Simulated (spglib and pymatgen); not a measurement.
BaGd2ZnO5: orthorhombic, a = 12.5858 Å, b = 5.8199 Å, c = 7.2350 Å, α = 90.00°, β = 90.00°, γ = 90.00°.

Problem. Compute d for (031) and (3 -1 2) and their interplanar angle.

Solution. d(031) = 1.874 Å, d(3 -1 2) = 2.479 Å, angle between normals 103.5°; both lie in the zone [7 3 -9].

Problem. Compute d for (0 -1 2) and (-1 -1 2) and their interplanar angle.

Solution. d(0 -1 2) = 3.072 Å, d(-1 -1 2) = 2.985 Å, angle between normals 13.7°; both lie in the zone [0 -2 -1].

Problem. Give the spacings of the planes (-2 1 2) and (-1 -1 3) and the angle between them.

Solution. d(-2 1 2) = 2.761 Å, d(-1 -1 3) = 2.194 Å, angle between normals 53.7°; both lie in the zone [543].

Structure: Materials Project mp-15904, relaxed with DFT. By spglib and pymatgen, symprec 0.01 Å.
